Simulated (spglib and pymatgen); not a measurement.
Sr2YTaO6: a form to analyse

```cif
data_O12Sr4Ta2Y2
_chemical_formula_sum 'Sr4 Y2 Ta2 O12'
_space_group_name_H-M_alt 'I4/m'
_space_group_IT_number 87
_space_group_name_Hall '-I 4'
_cell_length_a 5.78939
_cell_length_b 5.78939
_cell_length_c 8.39721
_cell_angle_alpha 90.000
_cell_angle_beta 90.000
_cell_angle_gamma 90.000
loop_
_atom_site_label
_atom_site_type_symbol
_atom_site_symmetry_multiplicity
_atom_site_Wyckoff_symbol
_atom_site_fract_x
_atom_site_fract_y
_atom_site_fract_z
_atom_site_occupancy
Sr1 Sr 4 d 0.00000 0.50000 0.25000 1
Y1 Y 2 a 0.00000 0.00000 0.00000 1
Ta1 Ta 2 b 0.00000 0.00000 0.50000 1
O1 O 4 e 0.00000 0.00000 0.26323 1
O2 O 8 h 0.20380 0.32660 0.00000 1
```

Problem. Treat the ions as point charges Sr +2, Y +3, Ta +5, O -2: what are the Madelung potentials and the lattice sum per formula unit?

Solution. Ewald energy -355.53 eV per Sr2YTaO6 (-34303 kJ/mol). Potentials: Sr (4d) -19.55 V, Y (2a) -32.79 V, Ta (2b) -51.97 V, O (4e) 23.02 V, O (8h) 22.82 V (zero of potential: the cell average). This is the point-charge term alone, without repulsion, polarisation or covalency.

Coordinates from mp-1080719 of the Materials Project (computed, not measured). (spglib and pymatgen; tolerance 0.01 Å.)
